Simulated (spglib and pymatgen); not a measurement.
Simulated powder pattern, Cu Kα1, λ = 1.54056 Å (kinematic, ideal powder, no thermal factors, no anomalous dispersion; the 14 strongest lines at most, above 1 %, up to 2θ = 90°):

```csv
2θ (°),I/Imax (%)
31.84,100
45.65,73
56.73,25
66.53,12
75.66,32
84.42,24
```

Pick the candidate that matches the pattern.
A. Ge3Pt2, Pnma (No. 62), a = 16.3836 Å, b = 3.4687 Å, c = 6.2048 Å, α = β = γ = 90.00°
B. SiSe2, P2₁/c (No. 14), a = 6.5028 Å, b = 17.3336 Å, c = 6.2540 Å, α = γ = 90.00°, β = 101.41°
C. WSe2, P-6m2 (No. 187), a = b = 3.3179 Å, c = 16.6581 Å, α = β = 90.00°, γ = 120.00°
D. GeSe, Fm-3m (No. 225), a = b = c = 5.6169 Å, α = β = γ = 90.00°

D, GeSe, Fm-3m (No. 225), a = b = c = 5.6169 Å, α = β = γ = 90.00°

Other candidates: Ge3Pt2, DFT-relaxed, Materials Project mp-542587; WSe2, DFT-relaxed, Materials Project mp-1023936; SiSe2, DFT-relaxed, Materials Project mp-1250007.

Coordinates from mp-10759 of the Materials Project (computed, not measured). Analysis: spglib and pymatgen, 0.01 Å.
